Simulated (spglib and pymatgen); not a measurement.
Space group P-3m1 (No. 164); a = b = 3.8782 Å, c = 11.0694 Å, α = β = 90.00°, γ = 120.00°

```csv
atom,site,symmetry,x,y,z
Y,2d,3m.,0.3333,0.6667,0.1183
C,1a,-3m.,0.0000,0.0000,0.0000
I,2d,3m.,0.6667,0.3333,0.3130
```

**Question.** Decompose the zone-centre vibrations into irreducible representations and say which are IR or Raman active.

**Answer.** Point group -3m, 5 atoms in the primitive cell, 15 modes. Γ = 2A1g + 2Eg + 3A2u + 3Eu. Acoustic: A2u + Eu. IR active: 2A2u + 2Eu. Raman active: 2A1g + 2Eg. Silent: none. (Labels as in phonopy's character tables, standard setting.)

Structure: Materials Project mp-1206803, relaxed with DFT. (spglib and pymatgen; tolerance 0.01 Å.)
